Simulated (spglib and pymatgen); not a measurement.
# CaPb$_{3}$ in Pm-3m

Space group Pm-3m (No. 221); a = 4.918 Å, b = 4.918 Å, c = 4.918 Å, α = 90.00°, β = 90.00°, γ = 90.00°

| atom | site | symmetry | x | y | z |
|---|---|---|---|---|---|
| Ca | 1a | m-3m | 0.0000 | 0.0000 | 0.0000 |
| Pb | 3c | 4/mm.m | 0.0000 | 0.5000 | 0.5000 |

### Question
What layers does a cut along (110) meet, and what is the surface unit cell?

### Answer
Surface mesh 4.918 Å × 6.954 Å, angle 90.0°, area 34.20 Å². The stacking repeats (up to a lateral shift) every 3.477 Å. Layers (atoms within 0.1 Å grouped), per mesh:

```csv
layer,height (Å),atoms,gap to next (Å)
1,0.00,Pb2,1.74
2,1.74,Ca Pb,1.74
```

The structure is the DFT-relaxed one (GGA, GGA+U or r2SCAN) of Materials Project entry mp-20549. (spglib and pymatgen; tolerance 0.01 Å.)
